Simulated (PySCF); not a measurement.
CF3I, SMILES FC(F)(F)I (connectivity only; charge and spin as stated), charge +1, multiplicity 2. Atoms are numbered in the order given.

```xyz
5

F     -1.7185    -1.2316     0.0000
C     -1.3789    -0.0003     0.0000
F     -1.6763     0.6255    -1.0761
F     -1.6763     0.6255     1.0761
I      1.0172    -0.0033     0.0000
```
Charge +1, spin multiplicity 2.

The structure is a stationary point at PBE0-D3(BJ)/def2-SVP. The geometry has at least one imaginary mode, so it is a saddle point at that level. The multiplicity is an assumed one; other spin states were not compared. The def2 effective core potentials stand for the cores of I; spin–orbit coupling is left out.

Method: PBE/def2-TZVP run with PySCF.

ESP charges are fitted to the potential on shells at 1.4 to 2.0 van der Waals radii. Atomic charges (e):

```
atom  ESP fit  Mulliken  Mulliken spin
----  -------  --------  -------------
F1       0.08      0.01           0.00
C2       0.09      0.40          -0.04
F3       0.09      0.01           0.00
F4       0.09      0.01           0.00
I5       0.65      0.56           1.04
```

Task: Give the Mayer and Wiberg (Löwdin basis) orders of the bonds. (The exact figures need the calculation; the answer reports its results.)

Result: 
```
bond   Mayer  Wiberg
-----  -----  ------
F1–C2   1.31    2.01
C2–F3   1.29    2.00
C2–F4   1.29    2.00
C2–I5   0.72    1.02
```
